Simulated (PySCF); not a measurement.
Gas-phase reaction: B(OCH3)3 ⇌ B + 3 CH2OH

Computed with PySCF and rigid-rotor harmonic-oscillator thermochemistry at 1 bar. † marks an energy on the PBE0/def2-TZVP geometry and frequencies. CCSD(T) freezes the core. Open shells (unrestricted): B (multiplicity 2), CH2OH (multiplicity 2); the rest are closed-shell singlets. Spin-orbit splitting is ignored; it lowers the true energy and changes the entropy of B. CCSD(T) isn't extrapolated to the basis-set limit.

CCSD(T)/def2-SVP† gives ΔH°(298 K) = 1438 kJ.

Q: What do BLYP/def2-TZVP†, PBE0/def2-SVP†, ωB97M-V/def2-TZVP† give?

A: BLYP/def2-TZVP†: 1346 kJ; PBE0/def2-SVP†: 1461 kJ; ωB97M-V/def2-TZVP†: 1440 kJ. For scale, ΔH°(298 K) is 1438 kJ at this level, 1440 kJ at ωB97M-V/def2-TZVP†, and runs from 1202 to 1582 kJ over the 16 levels computed.
